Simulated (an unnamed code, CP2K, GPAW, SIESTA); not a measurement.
## One structure in several programs: ZnPdF6 (P1, 8 atoms in the cell)

Self-consistent single point.

```
ZnPdF6
1.0
    2.46849     1.42518     4.55562
   -2.46849     1.42518     4.55562
    0.00000    -2.85037     4.55562
Zn Pd F
1 1 6
Direct
  0.50638   0.47222   0.49887
  0.99775   0.98992   0.00665
  0.23687   0.90722   0.60682
  0.77048   0.06965   0.41015
  0.58564   0.24357   0.92063
  0.39979   0.78685   0.06213
  0.87394   0.63718   0.24854
  0.12915   0.39340   0.74621
```

Shared settings, as the unnamed code writes them: kpoints.mp_grid.grid = 4 4 4; scf.occupations.method = fermi_dirac; scf.occupations.width = 0.0007 Ry. Potentials and cutoffs stand in the table.

```tsv
code	model	pressure (GPa)	largest force (eV/Å)	gap on the mesh (eV)	cutoff
CP2K	LDA (Pade form), GPW, DZVP-MOLOPT-SR-GTH basis, GTH-PADE potentials (GTH_POTENTIALS)	-3.87	–	1.417	grid 600 Ry
GPAW	LDA (Perdew-Wang 92), GPAW PAW datasets LDA (gpaw-data 1.0.1)	–	3.381	1.442	900 eV
SIESTA	LDA PW92, numerical atomic orbitals DZP, PseudoDojo LDA standard norm-conserving potentials (rewritten from UPF to PSML)	-3.66	3.950	1.322	grid 350 Ry
unnamed code	LDA (PW92), PAW files made with PBE	-5.26	3.595	1.439	default
```

Size of the force on each atom (eV/Å): Sizes of forces hide their directions.

| code | Zn1 | Pd2 | F3 | F4 | F5 | F6 | F7 | F8 |
|---|---|---|---|---|---|---|---|---|
| GPAW | 1.262 | 3.381 | 0.513 | 0.684 | 1.134 | 0.954 | 1.640 | 2.463 |
| SIESTA | 1.524 | 3.950 | 0.180 | 0.362 | 0.846 | 1.123 | 2.384 | 2.729 |
| unnamed code | 1.367 | 3.595 | 0.517 | 0.721 | 1.181 | 0.951 | 1.788 | 2.623 |

A dash marks a value that a program does not give, or that is left out as unsure.

Gaps are read on the mesh.

The spread over the programs that give each value: pressure within 1.60 GPa; largest force within 0.569 eV/Å; gap on the mesh within 0.120 eV.

CP2K and SIESTA use small atom-centred bases, whose incompleteness enters pressures, forces and empty levels differently from a plane-wave cutoff. The unnamed code's pressure is given at a fixed set of plane waves, as the other plane-wave codes print theirs; with its correction for the finite basis it is -4.53 GPa (the shift of 0.73 GPa shows how far the cutoff is from converged). The pressure of GPAW is left out: its cutoff lies under the one at which its stress was checked.

The starting cell comes from a database of computed structures (which also holds hypothetical and non-ambient phases and stackings), without a prior relaxation at this level. Its atoms were displaced at random from the sites of space group no. 148.

Keys are those of the unnamed code.
